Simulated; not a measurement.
# A defect in a wire: armchair graphene nanoribbon (N = 4, H edges), Si in place of one edge or surface C, part 2 of 4

Wanted: the relaxed defect and the transmission past it, beside the channels of the perfect wire.

DFT PBE, plane waves, PAW; relaxation of a wire's period (the session's first sound run).

So far. Step 2 (Relaxing the period): The cell's length comes to 4.324 Å with spin left out.

## 3. The perfect wire

This step: DFT PBE, plane waves, PAW; channels and complex bands of a perfect wire.

At the relaxed period the Bloch states of the perfect wire are found at each energy: those that move forward count the open channels, and those that decay describe how a disturbance dies away inside the wire itself. An energy step of 0.05 eV is too coarse for the program's thermal average, and saves time.

Contents of input.yaml:

```yaml
crystal:
  lattice:
    - [12.543, 0.0, 0.0]
    - [0.0, 7.0, 0.0]
    - [0.0, 0.0, 4.3239214408]
  atoms:
    - { symbol: C, position: [0.354757898, 0.5, 0.008257472] }
    - { symbol: C, position: [0.548978842, 0.5, 0.999325095] }
    - { symbol: C, position: [0.354757898, 0.5, 0.325075861] }
    - { symbol: C, position: [0.548978842, 0.5, 0.334008238] }
    - { symbol: H, position: [0.721727157, 0.5, 0.389700584] }
    - { symbol: H, position: [0.27823797, 0.5, 0.44363275] }
    - { symbol: C, position: [0.450986285, 0.5, 0.499325095] }
    - { symbol: C, position: [0.645207229, 0.5, 0.508257472] }
    - { symbol: C, position: [0.450986285, 0.5, 0.834008238] }
    - { symbol: C, position: [0.645207229, 0.5, 0.825075861] }
    - { symbol: H, position: [0.27823797, 0.5, 0.889700584] }
    - { symbol: H, position: [0.721727157, 0.5, 0.94363275] }
kpoints:
  mp_grid: { grid: [1, 1, 19] }
scf:
  occupations: { method: fermi_dirac, width: 0.05 }
hamiltonian:
  xc: pbe
output:
  transmission:
    e_range: [-1.5, 1.5]
    de: 0.05
    kmesh: [1, 1]
    reduced_basis: true
    leads: [[0, 0]]
basis:
  ecutwfc: "340 eV"
```

Command:

```console
> dft run input.yaml --threads 8 --pin off --max-ram 16384MiB --backend cpu --events-out ev --progress --plain --runs-dir out
```

Numbers of over 12 decimals in the logs are rounded to 6 here.

The program printed:

```text
Warning: basis.ecutwfc = 340 eV is below the records' recommended 420 eV, and the density's cutoff is lower with it unless basis.ecutrho_ratio is high enough to keep the records' density cutoff: compare with a run at a higher cutoff
[...]
Crystal: 12 atoms, lattice volume = 379.645 Å³
Basis set: ecut = 340 eV, 5417 PW (Γ)
Bands: 30, of which v1, the nominal top of the filled ones, is band 18 counted from 1 (17 counted from 0)
Symmetry: 8 space group operations
[...]
k-points: 10 of 19
[...]
SCF iter   1: F=—  HF=-2070.469370 eV  |F-HF|=—  |Δ(HF+E_count)|=         —  Δρ=2.83e-3  dr2=4.79e-2  ethr=1.77e-3  ⟨swp⟩=6.4  Hψ=1631  notcnv=0  defer=16
[...]
SCF iter   6: F=-2070.464839 eV  HF=-2070.464839 eV  |F-HF|=1.64e-8  |Δ(HF+E_count)|=   1.94e-6  Δρ=3.74e-6  dr2=3.16e-8  ethr=2.78e-10  ⟨swp⟩=13.5  Hψ=1790  notcnv=0
SCF 1 converged in 6 iterations: F = -2070.464839 eV  dr2 = 3.16e-8
[...]
transmission: 5 of 30 steps passed
transmission: 10 of 30 steps passed
[...]
transmission: 30 of 30 steps passed
SCF converged after 6 iterations
Free energy (F): -2070.464839 eV
[...]
Internal energy: -2070.464839 eV  (E = F + TS)
E sigma→0 (E₀):  -2070.464839 eV
Fermi energy:    -1.614360 eV
[...]
--- Band table (eV; the first three rows and the last of 10) ---
  k-point 0: bands = [... 14 lower, -5.7490, -5.0872, -3.0160, -2.8574, -0.3943, -0.2800, 1.1237, 1.7328, ... 8 higher]
  k-point 1: bands = [... 14 lower, -5.7583, -5.1234, -3.1399, -2.8863, -0.2695, -0.2586, 1.1445, 1.7549, ... 8 higher]
  k-point 2: bands = [... 14 lower, -5.7964, -5.2282, -3.4511, -2.9710, -0.2353, 0.0881, 1.2070, 1.8203, ... 8 higher]
  k-point 9: bands = [... 14 lower, -6.7426, -6.4083, -4.7454, -4.5047, 0.9105, 1.1977, 2.8373, 3.1873, ... 8 higher]
--- Transmission ---
  basis      : 625 plane waves across, 5 finite elements along
  points     : 1, standing for a mesh of 1 x 1
  energies   : 61 from -1.500000 to 1.500000 eV about the Fermi level, 0.050000 eV apart; the leads are filled to 0.000000 eV, and channels, transmission and decay are at 0.000000 eV
  crystal 0  : C8H4, at the sites [0, 0], period 4.3239 Å: whole cells are its period
    offset         : up to 0.0000 Å between an atom of the period and one for which it stands
    channels       : 0.000000e0 a spin
    conductance    : none, the energies end too early or step too widely for 300 K: set another output.transmission.e_range or a lower de, or, where they end at an eighth of basis.ecutwfc, a higher one
    slowest decay  : 0.1662 /Å at (0.0000, 0.0000)
```

Run time: 16 s. Hardware: 8 threads of Arm Neoverse V1, shared host; peak memory 1.2 GiB.

In the SCF lines HF is the Harris–Foulkes energy and dr2 the Hartree energy of the density residual, in eV; the loop may stop once dr2 is under the threshold and the program's other checks hold. Hψ counts applications of the Hamiltonian.

This step gave:

| Property | Result |
| --- | --- |
| channels at the energy nearest the Fermi level, one spin | 0 |
| slowest decay in the lead at the energy nearest the Fermi level | 0.1662 Å⁻¹ |
| band gap | 2.463 eV |

Table of open channels of the lead, one spin by energy, zero at the Fermi level:

energy (eV), open channels of the lead, one spin and a bar:
```
    -1.50       2.00 ##############################
    -1.40       1.00 ###############
    -1.35       1.00 ###############
    -1.25       0.00 
    -1.20       0.00 
    -1.10       0.00 
    -1.00       0.00 
    -0.95       0.00 
    -0.85       0.00 
    -0.75       0.00 
    -0.70       0.00 
    -0.60       0.00 
    -0.55       0.00 
    -0.45       0.00 
    -0.35       0.00 
    -0.30       0.00 
    -0.20       0.00 
    -0.10       0.00 
    -0.05       0.00 
     0.00       0.00 
     0.05       0.00 
     0.10       0.00 
     0.20       0.00 
     0.30       0.00 
     0.35       0.00 
     0.45       0.00 
     0.55       0.00 
     0.60       0.00 
     0.70       0.00 
     0.75       0.00 
     0.85       0.00 
     0.95       0.00 
     1.00       0.00 
     1.10       0.00 
     1.20       0.00 
     1.25       1.00 ###############
     1.35       2.00 ##############################
     1.40       2.00 ##############################
     1.50       2.00 ##############################
```

The slowest values at each energy, most degenerate partners merged, listed up to 1.5 1/Å. Table of Im kz of the slowest decaying states by energy, zero at the Fermi level:

| energy (eV) | decay 1 (Å⁻¹) | decay 2 (Å⁻¹) | decay 3 (Å⁻¹) | decay 4 (Å⁻¹) |
| --- | --- | --- | --- | --- |
| -1.50 | 0.460 | 0.480 | 0.554 | 0.878 |
| -1.40 | 0.0250 | 0.466 | 0.484 | 0.556 |
| -1.25 | 0.0189 | 0.0829 | 0.475 | 0.490 |
| -1.15 | 0.103 | 0.143 | 0.481 | 0.493 |
| -1.00 | 0.124 | 0.223 | 0.489 | 0.498 |
| -0.90 | 0.135 | 0.263 | 0.493 | 0.501 |
| -0.80 | 0.143 | 0.297 | 0.497 | 0.504 |
| -0.65 | 0.153 | 0.343 | 0.503 | 0.507 |
| -0.55 | 0.158 | 0.372 | 0.507 | 0.510 |
| -0.40 | 0.164 | 0.418 | 0.511 | 0.513 |
| -0.30 | 0.166 | 0.457 | 0.514 | 0.514 |
| -0.20 | 0.167 | 0.514 | 0.516 | 0.516 |
| -0.05 | 0.167 | 0.507 | 0.518 | 0.519 |
| 0.00 | 0.166 | 0.504 | 0.518 | 0.520 |
| 0.05 | 0.165 | 0.501 | 0.519 | 0.521 |
| 0.20 | 0.162 | 0.490 | 0.520 | 0.523 |
| 0.30 | 0.158 | 0.481 | 0.521 | 0.524 |
| 0.40 | 0.153 | 0.471 | 0.522 | 0.525 |
| 0.55 | 0.144 | 0.454 | 0.522 | 0.525 |
| 0.65 | 0.135 | 0.441 | 0.522 | 0.525 |
| 0.80 | 0.120 | 0.417 | 0.522 | 0.525 |
| 0.90 | 0.106 | 0.399 | 0.522 | 0.524 |
| 1.00 | 0.0893 | 0.377 | 0.521 | 0.523 |
| 1.15 | 0.0490 | 0.333 | 0.520 | 0.521 |
| 1.25 | 0.209 | 0.368 | 0.519 | 0.520 |
| 1.40 | 0.420 | 0.516 | 0.518 | 0.563 |
| 1.50 | 0.438 | 0.513 | 0.518 | 0.561 |

By hand: a barrier of this wire, of length L, would pass T ∝ exp(−2κL) at this energy; with κ = 0.166 Å⁻¹ one decade takes ln 10 / (2κ) = 6.93 Å.

At the computed energy nearest the Fermi level there are 0 channels a spin; the gap is 2.46 eV.

(Continued in part 3 of 4.)

[Logs are printed without paths, hosts, clocks, repeated set-up lines and the standing remarks that a program may print on its own settings, such as how far it seeks lower states.]

[Hosts, paths, dates, database ids (printed as entryN), source tags and the programs' standing remarks are cut or masked in the printed files.]
